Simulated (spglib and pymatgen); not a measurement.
Space group R32, hexagonal axes (No. 155); a = 6.9887 Å, b = 6.9887 Å, c = 16.5005 Å, α = 90.00°, β = 90.00°, γ = 120.00°

| atom | site | symmetry | x | y | z |
|---|---|---|---|---|---|
| Li | 6c | 3. | 0.0000 | 0.0000 | 0.2751 |
| Li | 18f | 1 | 0.0703 | 0.4279 | 0.0853 |
| Si | 6c | 3. | 0.0000 | 0.0000 | 0.1009 |
| Pt | 9e | .2 | 0.3919 | 0.3919 | 0.5000 |
| Pt | 9d | .2 | 0.2636 | 0.2636 | 0.0000 |

**Question.** List all atoms of the conventional cell.

**Answer.** 48 atoms, in fractional coordinates:

```tsv
atom	x	y	z
Li	0.0000	0.0000	0.2751
Li	0.0000	0.0000	0.7249
Li	0.3333	0.6667	0.3916
Li	0.3333	0.6667	0.9418
Li	0.6667	0.3333	0.0582
Li	0.6667	0.3333	0.6084
Li	0.0243	0.2630	0.4186
Li	0.0703	0.4279	0.0853
Li	0.0946	0.4036	0.2480
Li	0.2388	0.9757	0.4186
Li	0.2630	0.0243	0.5814
Li	0.3091	0.9054	0.2480
Li	0.3576	0.9297	0.0853
Li	0.4036	0.0946	0.7520
Li	0.4279	0.0703	0.9147
Li	0.5721	0.6424	0.0853
Li	0.5964	0.6909	0.2480
Li	0.6424	0.5721	0.9147
Li	0.6909	0.5964	0.7520
Li	0.7370	0.7612	0.4186
Li	0.7612	0.7370	0.5814
Li	0.9054	0.3091	0.7520
Li	0.9297	0.3576	0.9147
Li	0.9757	0.2388	0.5814
Si	0.0000	0.0000	0.1009
Si	0.0000	0.0000	0.8991
Si	0.3333	0.6667	0.5658
Si	0.3333	0.6667	0.7676
Si	0.6667	0.3333	0.2324
Si	0.6667	0.3333	0.4342
Pt	0.0000	0.6081	0.5000
Pt	0.0586	0.7252	0.8333
Pt	0.2748	0.3333	0.8333
Pt	0.3333	0.2748	0.1667
Pt	0.3919	0.3919	0.5000
Pt	0.6081	0.0000	0.5000
Pt	0.6667	0.9414	0.8333
Pt	0.7252	0.0586	0.1667
Pt	0.9414	0.6667	0.1667
Pt	0.0000	0.7364	0.0000
Pt	0.0697	0.6667	0.6667
Pt	0.2636	0.2636	0.0000
Pt	0.3333	0.4031	0.6667
Pt	0.4031	0.3333	0.3333
Pt	0.5969	0.9303	0.6667
Pt	0.6667	0.0697	0.3333
Pt	0.7364	0.0000	0.0000
Pt	0.9303	0.5969	0.3333
```

Structure: Materials Project mp-1105613, relaxed with DFT. (spglib and pymatgen; tolerance 0.01 Å.)
